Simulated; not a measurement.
# Quick settings and what they miss: CdAg (P1, 2 atoms in the cell)

Self-consistent single point.

```
CELL_PARAMETERS angstrom
      3.35272     0.00000     0.00000
      0.00000     3.35272     0.00000
      0.00000     0.00000     3.35272
ATOMIC_POSITIONS crystal
  Cd 0.49511 0.49606 0.48656
  Ag 0.00489 0.00394 0.01344
```

Method of the run: PBEsol, default PAW files made with PBE (plane waves).

Base settings: basis.ecutwfc = 420 eV; kpoints.mp_grid.grid = 12 12 12; hamiltonian.xc = pbesol; hamiltonian.pseudopotentials = {kind: paw} (the program's default PAW files); scf.occupations.method = gaussian; scf.occupations.width = 0.136 eV.

Tight run (finer mesh or higher cutoff; not a proven limit): basis.ecutwfc: 420 eV → 590 eV; kpoints.mp_grid.grid: 12 12 12 → 17 17 17; scf.convergence.dr2_threshold: default (1e-07 eV) → 1e-09 eV. It gave Fermi level (on the code's own zero) 16.20 eV; pressure -3.10 GPa; largest force (vector length) 0.311 eV/Å.

Quick runs, as changes from the base:
- A: the base itself
- B: basis.ecutwfc: 420 eV → 250 eV; kpoints.mp_grid.grid: 12 12 12 → 1 1 1
- C: kpoints.mp_grid.grid: 12 12 12 → 4 4 4; scf.occupations.method: gaussian → cold; scf.occupations.width: 0.136 eV → 0.5 eV
- D: basis.ecutwfc: 420 eV → 335 eV; kpoints.mp_grid.grid: 12 12 12 → 2 2 2
- E: basis.ecutwfc: 420 eV → 210 eV; kpoints.mp_grid.grid: 12 12 12 → 2 2 2; scf.convergence.dr2_threshold: default (1e-07 eV) → 0.001 eV
- F: basis.ecutwfc: 420 eV → 210 eV; kpoints.mp_grid.grid: 12 12 12 → 4 4 4; hamiltonian.xc: pbesol → lda; scf.convergence.dr2_threshold: default (1e-07 eV) → 0.001 eV [LDA (PW92)]

Energies are extrapolated to zero smearing width, which holds to low order in the width alone.

Dashes: energy of F, another energy zero.

† marks runs with another functional, U, potentials or spin treatment: their distance from the tight run is not a convergence error alone.

The count of work is k-points × plane waves × bands × iterations; it is no time. 

Pressures in the table are the program's without its Pulay estimate, at a fixed set of plane waves; the tight run's value above holds the estimate.

The starting cell comes from a database of computed structures (which also holds hypothetical and non-ambient phases and stackings), without a prior relaxation at this level. Its atoms were displaced at random from the sites of space group no. 221. In the base run, with a pressure of about -3 GPa the cell is away from its equilibrium volume at this level.

| run | energy less tight (meV/atom) | pressure less tight (GPa) | largest miss in a force vector (eV/Å) | count of work / tight |
|---|---|---|---|---|
| A | 0.0 | 0.05 | 0.004 | 0.16 |
| B | 1332.2 | -94.16 | 0.488 | 0.00011 |
| C | -15.9 | -0.62 | 0.022 | 0.0066 |
| D | 122.0 | -6.33 | 0.021 | 0.0010 |
| E | 7673.3 | -359.81 | 0.536 | 0.00050 |
| F† | – | -362.06 | 0.581 | 0.0022 |

Among the runs at the tight run's level, the energy misses run from 0.0 to 7673.3 meV/atom.

Keys are those of the program.
